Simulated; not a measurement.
A self-consistent single point of a (100) slab of MgH2 (cut from a parent of space group no. 136; 12 atoms in the cell) with the unnamed code.

Level of theory: PBE (plane waves, PAW; the unnamed code).

```yaml
crystal:
  lattice:
    - [4.53356, 0.00000, 0.00000]
    - [0.00000, 3.02906, 0.00000]
    - [0.00000, 0.00000, 22.57749]
  atoms:
    - { symbol: Mg, position: [0.00000, 0.00000, 0.44980] }
    - { symbol: Mg, position: [0.50000, 0.50000, 0.34940] }
    - { symbol: H, position: [0.30400, 0.00000, 0.31004] }
    - { symbol: H, position: [0.19600, 0.50000, 0.41044] }
    - { symbol: H, position: [0.80400, 0.50000, 0.48916] }
    - { symbol: H, position: [0.69600, 0.00000, 0.38876] }
    - { symbol: Mg, position: [0.00000, 0.00000, 0.65060] }
    - { symbol: Mg, position: [0.50000, 0.50000, 0.55020] }
    - { symbol: H, position: [0.30400, 0.00000, 0.51084] }
    - { symbol: H, position: [0.19600, 0.50000, 0.61125] }
    - { symbol: H, position: [0.80400, 0.50000, 0.68996] }
    - { symbol: H, position: [0.69600, 0.00000, 0.58956] }
```

Reference input (self-consistent single point, DFT, PBE, plane waves, default PAW files): basis.ecutwfc = 30.9 Ry; kpoints.mp_grid.grid = 5 7 1; hamiltonian.xc = pbe; hamiltonian.pseudopotentials = {kind: paw} (the program's default PAW files); scf.occupations.method = fermi_dirac; scf.occupations.width = 0.0007 Ry. This run's input differs from it in these lines:

Input for the unnamed code:
```diff
@@ -19,3 +19,3 @@
 basis:
-  ecutwfc: 30.9 Ry
+  ecutwfc: 18.4 Ry
 kpoints:
```

Output, abridged:

```
SCF iter   1: F=—  HF=-7821.943054 eV  |F-HF|=—  |Δ(HF+E_count)|=         —  Δρ=4.85e-3  dr2=1.76e-2  ethr=1.77e-3  ⟨swp⟩=7.6  Hψ=2363  notcnv=0  defer=1
all-band conjugate gradients solve this SCF's bands
preconditioner: auto → Resta (q_TF=auto, 1.999 Å⁻¹)
SCF iter   2: F=—  HF=-7821.948244 eV  |F-HF|=—  |Δ(HF+E_count)|=   5.19e-3  Δρ=2.14e-3  dr2=2.60e-3  ethr=3.67e-5  ⟨swp⟩=2.8  Hψ=930  notcnv=0  defer=62
SCF iter   3: F=—  HF=-7821.953831 eV  |F-HF|=—  |Δ(HF+E_count)|=   5.59e-3  Δρ=4.68e-4  dr2=1.85e-4  ethr=5.41e-6  ⟨swp⟩=3.3  Hψ=777  notcnv=0  defer=62
SCF iter   4: F=—  HF=-7821.954324 eV  |F-HF|=—  |Δ(HF+E_count)|=   4.93e-4  Δρ=1.11e-4  dr2=1.59e-5  ethr=3.86e-7  ⟨swp⟩=2.8  Hψ=582  notcnv=0  defer=62
SCF iter   5: F=—  HF=-7821.953484 eV  |F-HF|=—  |Δ(HF+E_count)|=   8.40e-4  Δρ=1.18e-5  dr2=3.68e-7  ethr=3.32e-8  ⟨swp⟩=2.2  Hψ=577  notcnv=0  defer=62
SCF iter   6: F=-7821.953485 eV  HF=-7821.953485 eV  |F-HF|=4.89e-8  |Δ(HF+E_count)|=   3.04e-7  Δρ=2.68e-6  dr2=1.99e-8  ethr=2.08e-10  ⟨swp⟩=13.6  Hψ=2127  notcnv=0
SCF 1 converged in 6 iterations: F = -7821.953485 eV  dr2 = 1.99e-8
Free energy (F): -7821.953485 eV
Internal energy: -7821.953485 eV  (E = F + TS)
E sigma→0 (E₀):  -7821.953485 eV
Fermi energy:    -0.871236 eV
--- Forces (eV/Å), atoms counted from 1 ---
  atom   1  Mg     0.06024909     0.00000000    -0.00538964
  atom   2  Mg    -0.81358626    -0.00000000    -0.01999611
  atom   3  H      0.48413049     0.00000000     0.03893389
  atom   4  H      0.00685183     0.00000000     0.05193062
  atom   5  H      0.01215076     0.00000000    -0.02847109
  atom   6  H      0.25013320     0.00000000    -0.04869742
  atom   7  Mg    -0.81358626    -0.00000000     0.01999611
  atom   8  Mg     0.06024909     0.00000000     0.00538964
  atom   9  H      0.01215076     0.00000000     0.02847109
   [... lines left out ...]
  atom  12  H      0.00685183     0.00000000    -0.05193062
--- Stress (GPa, compression-positive) ---
       -0.529080      -0.000000       0.000000
       -0.000000      -1.570250       0.000000
        0.000000       0.000000      -0.077838
  P = ⅓ Tr σ = -0.7257 GPa (-7.257 kbar)
  The stress holds the Pulay correction. Without it, at fixed plane waves, as pw.x and ABINIT print it: P = -4.5725 GPa
```

The run converged in 6 iterations. Against the reference run the free energy goes up by 105 meV/atom, the largest force goes from 0.824 to 0.814 eV/Å and the gap on the mesh goes from 3.360 to 3.348 eV.

The starting cell has typed, rounded lattice constants, without a prior relaxation at this level. The slab is cut from that crystal, and its faces are unrelaxed. Its lattice was rescaled by up to half a per cent. The cutoff lies below the one recommended for these files.
